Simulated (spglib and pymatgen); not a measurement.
Ho3(Al3Ru)4 structure problem

A powder of Ho₃(Al₃Ru)₄ is hexagonal.

Simulated powder pattern, Cu Kα1, λ = 1.54056 Å (kinematic, ideal powder, no thermal factors, no anomalous dispersion; the 18 strongest lines at most, above 1 %, up to 2θ = 90°):

```json
[
 {"2θ (°)": "14.96", "I/Imax (%)": "39"},
 {"2θ (°)": "25.30", "I/Imax (%)": "62"},
 {"2θ (°)": "30.18", "I/Imax (%)": "100"},
 {"2θ (°)": "30.61", "I/Imax (%)": "14"},
 {"2θ (°)": "31.22", "I/Imax (%)": "21"},
 {"2θ (°)": "36.64", "I/Imax (%)": "35"},
 {"2θ (°)": "36.81", "I/Imax (%)": "32"},
 {"2θ (°)": "37.01", "I/Imax (%)": "67"},
 {"2θ (°)": "37.91", "I/Imax (%)": "37"},
 {"2θ (°)": "41.26", "I/Imax (%)": "84"},
 {"2θ (°)": "45.96", "I/Imax (%)": "15"},
 {"2θ (°)": "51.96", "I/Imax (%)": "17"},
 {"2θ (°)": "53.58", "I/Imax (%)": "14"},
 {"2θ (°)": "57.27", "I/Imax (%)": "38"},
 {"2θ (°)": "60.78", "I/Imax (%)": "12"},
 {"2θ (°)": "63.74", "I/Imax (%)": "18"},
 {"2θ (°)": "64.53", "I/Imax (%)": "12"},
 {"2θ (°)": "68.41", "I/Imax (%)": "17"}
]
```

Question: Index the lines and give the lattice centring and cell parameters.

Answer: Centring P, a = b = 8.745 Å, c = 9.486 Å, α = β = 90.00°, γ = 120.00°. Lines: 14.96° (1 0 -1 1), 25.30° (2 0 -2 1), 30.18° (2 0 -2 2), 30.61° (1 0 -1 3), 31.22° (2 1 -3 0), 36.64° (2 1 -3 2), 36.81° (3 0 -3 1), 37.01° (2 0 -2 3), 37.91° (0004), 41.26° (2 2 -4 0), 45.96° (3 0 -3 3), 51.96° (4 0 -4 2), 53.58° (3 2 -5 1), 57.27° (2 2 -4 4), 60.78° (3 2 -5 3), 63.74° (2 0 -2 6), 64.53° (5 0 -5 2), 68.41° (4 2 -6 2). The structure behind the pattern has space group P6₃/mmc (No. 194); the lines alone need not fix it.

Coordinates from mp-1212260 of the Materials Project (computed, not measured). Worked out with spglib and pymatgen to 0.01 Å.
